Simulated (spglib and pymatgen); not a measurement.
Space group Pm-3m (No. 221); a = 3.8465 Å, b = 3.8465 Å, c = 3.8465 Å, α = 90.00°, β = 90.00°, γ = 90.00°

```json
[
 {"atom": "Pr", "site": "1a", "symmetry": "m-3m", "x": "0.0000", "y": "0.0000", "z": "0.0000"},
 {"atom": "Cu", "site": "1b", "symmetry": "m-3m", "x": "0.5000", "y": "0.5000", "z": "0.5000"},
 {"atom": "O", "site": "3c", "symmetry": "4/mm.m", "x": "0.0000", "y": "0.5000", "z": "0.5000"}
]
```

Problem. How many optical modes are there at Γ, of which symmetry, and which show in IR and Raman spectra?

Solution. Point group m-3m, 5 atoms in the primitive cell, 15 modes. Γ = 4T1u + T2u. Acoustic: T1u. IR active: 3T1u. Raman active: none. Silent: T2u. (Labels as in phonopy's character tables, standard setting.)

Structure: Materials Project mp-1186515, relaxed with DFT. By spglib and pymatgen, symprec 0.01 Å.
